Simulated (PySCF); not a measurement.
Gas-phase reaction: Ge3H8 + 4 F ⇌ 2 GeH4 + GeF4

Energies from PySCF, thermal terms from the rigid-rotor harmonic-oscillator model, ideal gas at 1 bar. † marks an energy on the PBE0/def2-TZVP geometry and frequencies; other levels use their own. CCSD(T) freezes the core. 6-31G* has spherical d functions here. Open shells (unrestricted): F (multiplicity 2, electronic degeneracy 6); the rest are closed-shell singlets. Spin-orbit splitting is ignored; it lowers the true energy and changes the entropy of F. B3LYP is the form with VWN-RPA correlation. Ge: all electrons, no relativistic terms. CCSD(T) isn't extrapolated to the basis-set limit. The harmonic model lacks anharmonicity and excited electronic states, which grow with temperature; levels with a mode under 35 cm⁻¹ are left out. Internal rotation in Ge3H8 is treated as a harmonic vibration of one conformer, which makes the entropy rough.

ΔH° and ΔS° at 298 K: B3LYP/6-31G* -1522 kJ, -293 J/K; B3LYP/def2-TZVP† -1531 kJ, -291 J/K; BLYP/def2-TZVP† -1574 kJ, -291 J/K; CCSD(T)/def2-SVP† -1456 kJ, -291 J/K.

Question: With the heat capacities included, give log10 K (1 bar) at 500, 600, 800, 1200, 1600 K from B3LYP/6-31G*, B3LYP/def2-TZVP†, BLYP/def2-TZVP†, CCSD(T)/def2-SVP†.

Answer: 
| T (K) | B3LYP/6-31G* | B3LYP/def2-TZVP† | BLYP/def2-TZVP† | CCSD(T)/def2-SVP† |
|---|---|---|---|---|
| 500 | 143.5 | 144.5 | 149.0 | 136.7 |
| 600 | 116.8 | 117.7 | 121.4 | 111.2 |
| 800 | 83.5 | 84.2 | 86.9 | 79.3 |
| 1200 | 50.0 | 50.4 | 52.3 | 47.2 |
| 1600 | 33.1 | 33.5 | 34.9 | 31.1 |
